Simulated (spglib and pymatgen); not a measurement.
# LaIn2Ir: one structure

An unreduced description of a crystal follows.

```
CELL_PARAMETERS angstrom
      3.53527    -6.84176     2.79742
      8.23696     1.87647    -5.82017
      5.03441     2.09386    -1.24124
ATOMIC_POSITIONS crystal
  In 0.08835 0.83693 0.96308
  In 0.19065 0.53785 0.96308
  In 0.69065 0.83693 0.96308
  In 0.58835 0.53785 0.96308
  Ir 0.38950 0.97308 0.96308
  Ir 0.88950 0.40170 0.96308
  La 0.88950 0.12299 0.96308
  La 0.38950 0.25179 0.96308
```

Problem. Determine the space group and list the independent atoms.

Solution. Orthorhombic, point group mmm, Pearson symbol oS16; the primitive cell holds 8 atoms. Sites, in one of the equivalent choices of origin:

Space group Cmcm (No. 63); a = 4.454 Å, b = 10.259 Å, c = 8.194 Å, α = β = γ = 90.00°

```
atom  site  symmetry       x       y       z
----  ----  --------  ------  ------  ------
La      4c       m2m  0.0000  0.0644  0.2500
In      8f       m..  0.0000  0.3505  0.0512
Ir      4c       m2m  0.0000  0.2143  0.7500
```

The structure is the DFT-relaxed one (GGA, GGA+U or r2SCAN) of Materials Project entry mp-22017. By spglib and pymatgen, symprec 0.01 Å.
